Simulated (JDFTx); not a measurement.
ScPt(100) slab cut from bulk ScPt (space group Pm-3m, indices of the conventional cell, lattice of the Materials Project entry mp-892, not re-optimised): 5 atoms in 5 planes, a 1x1 cell of 10.82 Å² (|a| = 3.289, |b| = 3.289 Å), 6.6 Å between the outermost planes, Pt outermost, slab composition Sc2Pt3, cell height 22.6 Å, 6×6×1 k mesh, Fermi smearing 0.01 Ha, no spin polarisation. Whether this polymorph is the ambient one wasn't checked. Neither spin polarisation nor a larger cell was tried.

Method: PBE, GBRV ultrasoft potentials, plane waves to 20/100 Ha, in JDFTx (a modified build). Vacuum. The outer atoms relax from bulk positions, keeping the cell's symmetry; the lattice is not PBE's own optimum in this code, and that strain can shift the moves by a few hundredths of an ångström. Input:

```
lattice \
  6.2161218061 0.0000000000 0.0000000000 \
  0.0000000000 6.2161218061 0.0000000000 \
  0.0000000000 0.0000000000 42.7078104165
coords-type Lattice
ion Pt 0.0000000000 0.0000000000 -0.1455500000 1
ion Pt 0.0000000000 0.0000000000 0.0000000000 0
ion Pt 0.0000000000 0.0000000000 0.1455500000 1
ion Sc 0.5000000000 0.5000000000 -0.0727750000 0
ion Sc 0.5000000000 0.5000000000 0.0727750000 0
ion-species pseudo/pt_pbe_v1.4.upf
ion-species pseudo/sc_pbe_v1.upf
elec-cutoff 20 100
elec-ex-corr gga-PBE
coulomb-interaction Slab 001
coulomb-truncation-embed 0 0 0
kpoint-folding 6 6 1
elec-smearing Fermi 0.01
lcao-params 10
elec-n-bands 47
electronic-scf nIterations 100 energyDiffThreshold 1e-07
ionic-minimize nIterations 10 energyDiffThreshold 1e-5 knormThreshold 4e-4
dump-name vac.$VAR
dump End State Ecomponents EigStats BandEigs Forces ElecDensity IonicPositions Fillings Kpoints Dtot
```

**Question.** How far do the free atoms of the upper face move along the normal, and how much energy is released?

**Answer.** Pt (atom 3) -0.23 Å (positive: outward). The free energy falls by 0.232 eV per cell, 172 mJ/m².
